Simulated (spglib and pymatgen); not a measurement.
# Tb$_{3}$GaC: a form to analyse

```cif
data_CGaTb3
_chemical_formula_sum 'Tb3 Ga1 C1'
_space_group_name_H-M_alt 'Pm-3m'
_space_group_IT_number 221
_space_group_name_Hall '-P 4 2 3'
_cell_length_a 4.87142
_cell_length_b 4.87142
_cell_length_c 4.87142
_cell_angle_alpha 90.000
_cell_angle_beta 90.000
_cell_angle_gamma 90.000
loop_
_atom_site_label
_atom_site_type_symbol
_atom_site_symmetry_multiplicity
_atom_site_Wyckoff_symbol
_atom_site_fract_x
_atom_site_fract_y
_atom_site_fract_z
_atom_site_occupancy
Tb1 Tb 3 d 0.00000 0.00000 0.50000 1
Ga1 Ga 1 b 0.50000 0.50000 0.50000 1
C1 C 1 a 0.00000 0.00000 0.00000 1
```

Task: Which lines does a powder of this crystal give with neutron radiation (λ = 1.5401 Å)?

Result: Simulated powder pattern, neutron, λ = 1.5401 Å (kinematic, ideal powder, no thermal factors, coherent scattering alone; the 30 strongest lines at most, above 1 %, up to 2θ = 90°):

```tsv
2θ (°)	d (Å)	I/Imax (%)	hkl
18.19	4.871	12	(100)
25.84	3.445	12	(110)
31.78	2.813	65	(111)
36.86	2.436	93	(200)
41.40	2.179	11	(210)
45.56	1.989	8.4	(211)
53.12	1.722	99	(220)
56.62	1.624	7.8	(221)+(300)
59.98	1.540	5.4	(310)
63.24	1.469	60	(311)
66.40	1.406	47	(222)
69.49	1.351	4.6	(320)
72.52	1.302	8.3	(321)
78.44	1.218	29	(400)
81.35	1.181	7.7	(410)+(322)
84.24	1.148	5.2	(411)+(330)
87.11	1.118	41	(331)
89.97	1.089	100	(420)
```

Coordinates from mp-1206878 of the Materials Project (computed, not measured). Analysis: spglib and pymatgen, 0.01 Å.
